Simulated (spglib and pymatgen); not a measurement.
Space group I-4 (No. 82); a = 5.2729 Å, b = 5.2729 Å, c = 11.3903 Å, α = 90.00°, β = 90.00°, γ = 90.00°

```json
[
 {"atom": "Na", "site": "2c", "symmetry": "-4..", "x": "0.0000", "y": "0.5000", "z": "0.2500"},
 {"atom": "Dy", "site": "2b", "symmetry": "-4..", "x": "0.0000", "y": "0.0000", "z": "0.5000"},
 {"atom": "W", "site": "2d", "symmetry": "-4..", "x": "0.5000", "y": "0.0000", "z": "0.2500"},
 {"atom": "W", "site": "2a", "symmetry": "-4..", "x": "0.0000", "y": "0.0000", "z": "0.0000"},
 {"atom": "O", "site": "8g", "symmetry": "1", "x": "0.2543", "y": "0.1475", "z": "0.3403"},
 {"atom": "O", "site": "8g", "symmetry": "1", "x": "0.1638", "y": "0.2473", "z": "0.0829"}
]
```

All W atoms are moved by 0.15 Å along [111], the rest is kept.

### Question
Which space group has the crystal after this change?

### Answer
Triclinic, point group 1 (order 1, from 4), Pearson symbol aP12. (No energy is implied.) Sites in one of the equivalent settings:

Space group P1 (No. 1); a = 5.2729 Å, b = 5.2729 Å, c = 6.8071 Å, α = 112.79°, β = 112.79°, γ = 90.00°

```csv
atom,site,symmetry,x,y,z
Na,1a,1,0.2500,0.7500,0.5000
Dy,1a,1,0.5000,0.5000,0.0000
W,1a,1,0.7500,0.2500,0.5220
W,1a,1,0.0000,0.0000,0.0220
O,1a,1,0.0860,0.1928,0.6807
O,1a,1,0.5121,0.9140,0.3193
O,1a,1,0.5946,0.4879,0.6807
O,1a,1,0.8072,0.4054,0.3193
O,1a,1,0.9191,0.8356,0.1658
O,1a,1,0.6698,0.0809,0.8342
O,1a,1,0.2467,0.3302,0.1658
O,1a,1,0.1644,0.7533,0.8342
```

Coordinates from mp-1221069 of the Materials Project (computed, not measured). Analysis: spglib and pymatgen, 0.01 Å.
